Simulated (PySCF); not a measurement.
Gas-phase reaction: 4 SiH + CH₃C(CH₃)₂CH₃ ⇌ 3 CH₃SiH + H₃SiCCH

Method: PySCF energies plus ideal-gas RRHO corrections (1 bar). † marks an energy on the PBE0/def2-TZVP geometry and frequencies; other levels use their own. MP2 freezes the core. 6-31G* has spherical d functions here. Open shells (unrestricted): SiH (multiplicity 2); the rest are closed-shell singlets. Spin-orbit splitting is ignored; it lowers the true energy and changes the entropy of SiH. B3LYP is the form with VWN-RPA correlation. CH₃SiH: computed as isolated molecules; such fragments, hydroxides, amides, oligomers or adducts are transient or little studied in the gas. MP2 isn't extrapolated to the basis-set limit.

```json
[
 {"level": "B3LYP/6-31G*", "ΔH°(298 K), kJ": "-384"},
 {"level": "BLYP/def2-TZVP†", "ΔH°(298 K), kJ": "(withheld)"},
 {"level": "HF/6-31G*", "ΔH°(298 K), kJ": "(withheld)"},
 {"level": "HF/def2-TZVP†", "ΔH°(298 K), kJ": "-285"},
 {"level": "MP2/def2-SVP†", "ΔH°(298 K), kJ": "-376"},
 {"level": "PBE/def2-SVP", "ΔH°(298 K), kJ": "-412"},
 {"level": "PBE0/def2-TZVP", "ΔH°(298 K), kJ": "(withheld)"},
 {"level": "ωB97X-V/def2-TZVP†", "ΔH°(298 K), kJ": "(withheld)"}
]
```

Task: Fill in the missing entries.

Result: 
- BLYP/def2-TZVP†, ΔH°(298 K), kJ: -465
- HF/6-31G*, ΔH°(298 K), kJ: -238
- PBE0/def2-TZVP, ΔH°(298 K), kJ: -420
- ωB97X-V/def2-TZVP†, ΔH°(298 K), kJ: -451
